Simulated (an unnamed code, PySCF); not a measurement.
Reaction (SMILES): C[SiH2]CC(C)=O + 6 [H][H] (H2) → 4 C (CH4) + O (H2O) + [SiH4] (SiH4)
Geometries: B3LYP-D3(BJ)/def2-TZVP minima from the unnamed code, one conformer each, not searched for the lowest.

Property: energy of full hydrogenation (enthalpy at 298 K, with B3LYP-D3(BJ) rigid-rotor harmonic-oscillator terms from PySCF), in eV. Cores are frozen in the correlated levels unless marked. No spin-orbit coupling. Non-relativistic. Basis-set limits of correlation are two-point, X^-3; Hartree-Fock from the larger set.

CCSD(T)/CBS(cc-pV(T+d)Z,cc-pV(Q+d)Z) (unnamed code) gives -2.78 eV.

Task: Another calculation gave -2.74 eV. Which level was it?
A. PBE/def2-TZVPD (unnamed code)
B. B97M-V/def2-TZVPD (unnamed code)
C. BHLYP/def2-TZVPD (unnamed code)
D. B3LYP/def2-TZVPD (unnamed code)

Result: A, PBE/def2-TZVPD (unnamed code). The others give -3.05 (B3LYP), -2.93 (B97M-V), -3.33 (BHLYP) eV.
